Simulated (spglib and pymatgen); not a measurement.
Given:

```cif
data_Lu2Ni2Sn8
_chemical_formula_sum 'Lu2 Ni2 Sn8'
_space_group_name_H-M_alt 'P 1'
_space_group_IT_number 1
_cell_length_a 14.27533
_cell_length_b 14.27533
_cell_length_c 4.45064
_cell_angle_alpha 90.000
_cell_angle_beta 90.000
_cell_angle_gamma 162.120
loop_
_space_group_symop_operation_xyz
  'x, y, z'
loop_
_atom_site_label
_atom_site_type_symbol
_atom_site_fract_x
_atom_site_fract_y
_atom_site_fract_z
_atom_site_occupancy
Lu1 Lu 0.69433 0.30567 0.00000 1
Lu2 Lu 0.30567 0.69433 0.00000 1
Ni1 Ni 0.94726 0.05274 0.50000 1
Ni2 Ni 0.05274 0.94726 0.50000 1
Sn1 Sn 0.50000 0.50000 0.50000 1
Sn2 Sn 0.00000 0.00000 0.00000 1
Sn3 Sn 0.78665 0.21335 0.50000 1
Sn4 Sn 0.21335 0.78665 0.50000 1
Sn5 Sn 0.38909 0.61091 0.50000 1
Sn6 Sn 0.61091 0.38909 0.50000 1
Sn7 Sn 0.88933 0.11067 0.00000 1
Sn8 Sn 0.11067 0.88933 0.00000 1
```

Question: Determine the space group and list the independent atoms.

Answer: Orthorhombic, point group mmm, Pearson symbol oS24; the primitive cell holds 12 atoms. Sites, in one of the equivalent choices of origin:

Space group Cmmm (No. 65); a = 4.4367 Å, b = 28.2038 Å, c = 4.4506 Å, α = 90.00°, β = 90.00°, γ = 90.00°

```tsv
atom	site	symmetry	x	y	z
Lu	4i	m2m	0.0000	0.3057	0.0000
Ni	4j	m2m	0.5000	0.4473	0.5000
Sn	2c	mmm	0.0000	0.5000	0.5000
Sn	2a	mmm	0.0000	0.0000	0.0000
Sn	4j	m2m	0.5000	0.2866	0.5000
Sn	4j	m2m	0.5000	0.1109	0.5000
Sn	4i	m2m	0.0000	0.1107	0.0000
```

Structure: Materials Project mp-31433, relaxed with DFT. Analysis: spglib and pymatgen, 0.01 Å.
